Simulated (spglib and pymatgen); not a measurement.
**PrY: one structure**

The cell below is in an arbitrary setting: basis, origin, orientation and order of atoms are not standard.

```
CELL_PARAMETERS angstrom
     -2.50588     2.42620    -1.20642
    -26.22172   -22.76636     8.68079
     10.31091    14.97775    -2.58634
ATOMIC_POSITIONS crystal
  Pr 0.30333 0.63687 0.81016
  Pr 0.80333 0.13687 0.81016
  Pr 0.30154 0.63508 0.31195
  Pr 0.41237 0.74591 0.20112
  Pr 0.91237 0.24591 0.20112
  Pr 0.80154 0.13508 0.31195
  Y  0.91255 0.24609 0.70094
  Y  0.19189 0.52543 0.42160
  Y  0.41255 0.74609 0.70094
  Y  0.69009 0.02364 0.92340
  Y  0.69189 0.02543 0.42160
  Y  0.19009 0.52364 0.92340
```

Problem. Determine the space group and list the independent atoms.

Solution. Trigonal, point group 3m, Pearson symbol hR6; the primitive cell holds 6 atoms. Sites, in one of the equivalent choices of origin:

Space group R3m, hexagonal axes (No. 160); a = b = 3.6907 Å, c = 53.5964 Å, α = β = 90.00°, γ = 120.00°

| atom | site | symmetry | x | y | z |
|---|---|---|---|---|---|
| Pr | 3a | 3m | 0.0000 | 0.0000 | 0.9986 |
| Pr | 3a | 3m | 0.0000 | 0.0000 | 0.5004 |
| Pr | 3a | 3m | 0.0000 | 0.0000 | 0.3896 |
| Y | 3a | 3m | 0.0000 | 0.0000 | 0.8894 |
| Y | 3a | 3m | 0.0000 | 0.0000 | 0.1119 |
| Y | 3a | 3m | 0.0000 | 0.0000 | 0.6101 |

Structure: Materials Project mp-1219744, relaxed with DFT. (spglib and pymatgen; tolerance 0.01 Å.)
